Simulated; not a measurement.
Worked example: self-consistent single point of the (001) slab of Nb (cut from a parent of space group no. 229; 6 atoms in the cell) in the unnamed code.

Method: PBEsol, PAW files made with PBE (plane waves; the unnamed code).

The change in words: vacuum of 6 angstrom (first run: 14 Å). Reference geometry:
```yaml
crystal:
  lattice:
    - [3.31763, 0.00000, 0.00000]
    - [0.00000, 3.31763, 0.00000]
    - [0.00000, 0.00000, 22.29410]
  atoms:
    - { symbol: Nb, position: [0.99518, 0.01272, 0.38865] }
    - { symbol: Nb, position: [0.49682, 0.50013, 0.31415] }
    - { symbol: Nb, position: [0.00118, 0.99315, 0.53926] }
    - { symbol: Nb, position: [0.49359, 0.49835, 0.46071] }
    - { symbol: Nb, position: [0.01881, 0.99442, 0.68397] }
    - { symbol: Nb, position: [0.49442, 0.50123, 0.61324] }
```

Reference input (self-consistent single point, DFT, PBEsol, plane waves, PAW files made with PBE): basis.ecutwfc = 420 eV; kpoints.mp_grid.grid = 8 8 1; hamiltonian.xc = pbesol; hamiltonian.pseudopotentials = {kind: paw} (an earlier, softer set of the program's PAW files); scf.occupations.method = cold; scf.occupations.width = 0.272 eV. This run's input differs from it in these lines:

Input for the unnamed code:
```diff
@@ -5,10 +5,10 @@
     - [0.00000000, 3.31763000, 0.00000000]
-    - [0.00000000, 0.00000000, 22.29410000]
+    - [0.00000000, 0.00000000, 14.24491600]
   atoms:
-    - { symbol: Nb, position: [-0.00482400, 0.01272100, 0.38865200] }
-    - { symbol: Nb, position: [0.49682400, 0.50012800, 0.31414900] }
-    - { symbol: Nb, position: [0.00117900, -0.00685100, 0.53926100] }
-    - { symbol: Nb, position: [0.49359300, 0.49834800, 0.46071500] }
-    - { symbol: Nb, position: [0.01880900, -0.00558000, 0.68397400] }
-    - { symbol: Nb, position: [0.49441900, 0.50123500, 0.61323900] }
+    - { symbol: Nb, position: [0.99517600, 0.01272100, 0.32720300] }
+    - { symbol: Nb, position: [0.49682400, 0.50012800, 0.21060100] }
+    - { symbol: Nb, position: [0.00117900, 0.99314900, 0.56291400] }
+    - { symbol: Nb, position: [0.49359300, 0.49834800, 0.43998600] }
+    - { symbol: Nb, position: [0.01880900, 0.99442000, 0.78939900] }
+    - { symbol: Nb, position: [0.49441900, 0.50123500, 0.67869400] }
 basis:
```

The program printed (abridged):

```
SCF iter   1: F=—  HF=-26977.083207 eV  |F-HF|=—  |Δ(HF+E_count)|=         —  Δρ=8.68e-2  dr2=9.56e1  ethr=3.10e-3  ⟨swp⟩=5.7  Hψ=6449  notcnv=0
all-band conjugate gradients solve this SCF's bands
preconditioner: auto → LDOS
SCF iter   2: F=—  HF=-27024.439226 eV  |F-HF|=—  |Δ(HF+E_count)|=    4.74e1  S|Δr|=    0.00e0  Δρ=2.55e-1  dr2=1.74e3  ethr=3.10e-3  ⟨swp⟩=9.2  Hψ=10538  notcnv=0  defer=25  recentre
   [... lines left out ...]
SCF iter  10: F=—  HF=-26969.017145 eV  |F-HF|=—  |Δ(HF+E_count)|=   1.47e-7  S|Δr|=    0.00e0  Δρ=9.64e-6  dr2=2.59e-7  ethr=1.61e-8  ⟨swp⟩=1.8  Hψ=1786  notcnv=0  defer=10
SCF iter  11: F=—  HF=-26969.017145 eV  |F-HF|=—  |Δ(HF+E_count)|=   2.86e-8  S|Δr|=    0.00e0  Δρ=4.66e-6  dr2=2.56e-7  ethr=1.28e-10  ⟨swp⟩=18.9  Hψ=9276  notcnv=0
SCF iter  12: F=-26969.017145 eV  HF=-26969.017145 eV  |F-HF|=4.80e-10  |Δ(HF+E_count)|=   1.98e-9  S|Δr|=    0.00e0  Δρ=8.96e-7  dr2=2.62e-9  ethr=1.28e-10  ⟨swp⟩=3.0  Hψ=5065  notcnv=0
SCF 1 converged in 12 iterations: F = -26969.017145 eV  dr2 = 2.62e-9
Stability not checked (fill_not_monotonic)
Free energy (F): -26969.017145 eV
Internal energy: -26969.038926 eV  (E = F + TS)
E sigma→0 (E₀):  -26969.024406 eV
Entropy (-TS):   0.021781 eV (3.630 meV/atom)
Fermi energy:    11.343623 eV
--- Forces (eV/Å), atoms counted from 1 ---
  atom   1  Nb    -0.02424770    -0.28077686    -0.96372535
  atom   2  Nb     0.01519709     0.08975354     1.48779189
  atom   3  Nb    -0.24875695     0.14857700     0.24081896
  atom   4  Nb     0.07032615     0.17323096    -0.08850960
  atom   5  Nb    -0.11285160     0.05812262    -1.14383571
  atom   6  Nb     0.30033302    -0.18890764     0.46748404
--- Stress (GPa, compression-positive) ---
       -9.687974       0.029457       0.022737
        0.029457      -9.665618       0.070057
        0.022737       0.070057      -8.381501
  P = ⅓ Tr σ = -9.2450 GPa (-92.450 kbar)
  The stress holds the Pulay correction. Without it, at fixed plane waves, as pw.x and ABINIT print it: P = -9.2535 GPa
```

The run converged in 12 iterations. Against the reference run the free energy falls by 11.0 meV/atom and the largest force goes from 1.601 to 1.491 eV/Å.

The starting cell comes from a database of computed structures (which also holds hypothetical and non-ambient phases and stackings), without a prior relaxation at this level. The slab is cut from that crystal, and its faces are unrelaxed. Its atoms were displaced at random. Spin polarisation is off. Forces in this geometry exceed 1 eV/Å.

Cost on one core of a shared machine: roughly 40 s.
